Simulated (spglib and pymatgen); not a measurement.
The cell below is in an arbitrary setting: basis, origin, orientation and order of atoms are not standard.

```yaml
crystal:
  lattice:
    - [-7.84102, -3.82530, -3.89918]
    - [4.66933, -2.71080, 1.00487]
    - [1.37809, 5.18691, 7.90664]
  atoms:
    - { symbol: Na, position: [0.51963, 0.07707, 0.46584] }
    - { symbol: Na, position: [0.01022, 0.05825, 0.95643] }
    - { symbol: Na, position: [0.02451, 0.58683, 0.47072] }
    - { symbol: Na, position: [0.53392, 0.60565, 0.98013] }
    - { symbol: O, position: [0.10400, 0.95544, 0.75984] }
    - { symbol: O, position: [0.55721, 0.06901, 0.00342] }
    - { symbol: O, position: [0.57015, 0.59489, 0.51636] }
    - { symbol: O, position: [0.44014, 0.70846, 0.17672] }
    - { symbol: O, position: [0.06555, 0.83195, 0.26176] }
    - { symbol: O, position: [0.52326, 0.37470, 0.75984] }
    - { symbol: O, position: [0.56555, 0.33195, 0.26176] }
    - { symbol: O, position: [0.97859, 0.33195, 0.67480] }
    - { symbol: O, position: [0.02088, 0.28920, 0.17672] }
    - { symbol: O, position: [0.97399, 0.06901, 0.42020] }
    - { symbol: O, position: [0.47859, 0.83195, 0.67480] }
    - { symbol: O, position: [0.98693, 0.59489, 0.93314] }
    - { symbol: Ta, position: [0.27207, 0.33195, 0.46828] }
    - { symbol: Ta, position: [0.77207, 0.83195, 0.46828] }
    - { symbol: Ta, position: [0.27207, 0.83195, 0.96828] }
    - { symbol: Ta, position: [0.77207, 0.33195, 0.96828] }
```

**Question.** Determine the space group and list the independent atoms.

**Answer.** Orthorhombic, point group mmm, Pearson symbol oS40; the primitive cell holds 20 atoms. Sites, in one of the equivalent choices of origin:

Space group Cmcm (No. 63); a = 7.725 Å, b = 7.808 Å, c = 7.820 Å, α = β = γ = 90.00°

```csv
atom,site,symmetry,x,y,z
Na,4c,m2m,0.0000,0.0118,0.2500
Na,4c,m2m,0.0000,0.5024,0.2500
Ta,8d,-1,0.2500,0.2500,0.0000
O,8g,..m,0.2084,0.2435,0.2500
O,8f,m..,0.0000,0.2084,0.5404
O,8e,2..,0.2935,0.0000,0.0000
```

The structure is the DFT-relaxed one (GGA, GGA+U or r2SCAN) of Materials Project entry mp-4699. By spglib and pymatgen, symprec 0.01 Å.
